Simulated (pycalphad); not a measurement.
Phase fractions of Ta-5.002Ti (wt.%)

CALPHAD calculation (pycalphad, COST 507 light-alloy database (1999)), 1 atm. These are 1990s assessments: newer ones move some temperatures and phases. Amounts are mole fractions of atoms. Kinetics are ignored, which matters at the lower temperatures.

```
T (°C)  liquid    bcc    hcp
------  ------  -----  -----
2777     1.000      -      -
2627     0.329  0.671      -
2477         -  1.000      -
377          -  0.974  0.026
227          -  0.879  0.121
```
